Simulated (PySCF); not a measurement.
# Exercise with solution: entropy of an ideal gas

CCl₂F₂, SMILES FC(F)(Cl)Cl (connectivity only; charge and spin as stated), charge +1, multiplicity 2.

Coordinates come from a PBE-D3(BJ)/def2-SVP optimisation. The spin state was assumed, not searched.

PBE-D3(BJ)/def2-SVP (PySCF) gives the harmonic wavenumbers 234, 263, 334, 395, 424, 640, 659, 1179, 1373 cm⁻¹ and the rotational temperatures 0.1658, 0.1442, 0.1075 K. The molar mass is 120.91 g/mol, the symmetry number 2, the spin multiplicity 2.

Problem. Work out the entropy at 298.15 K and 1 atm in the rigid-rotor, harmonic-oscillator model.

Solution. 
Translation (Sackur–Tetrode at 1 atm): S = R[1.5 ln M + 2.5 ln T − 1.16487] = 168.5 J/(mol K).
Rotation: q = (√π/σ) T^1.5/√(θA θB θC) = 90000, S = R[ln q + 3/2] = 107.3 J/(mol K).
Vibration: with u = 1.4388 ν/T, each mode gives R[u/(e^u − 1) − ln(1 − e^−u)]:
```tsv
ν (cm⁻¹)	modes	u	S (J/(mol K))
234	1	1.13	7.73
263	1	1.27	6.87
334	1	1.61	5.19
395	1	1.91	4.11
424	1	2.05	3.68
640	1	3.09	1.61
659	1	3.18	1.50
1179	1	5.69	0.19
1373	1	6.63	0.08
```
These are all the modes. Sum 31.0 J/(mol K).
Spin: R ln 2 = 5.8 J/(mol K).
Total 312.6 J/(mol K); the program's own thermochemistry gives 312.6. Translation makes up 54 % and vibration 10 %. Anharmonicity, hindered rotation and orbital degeneracy are left out.
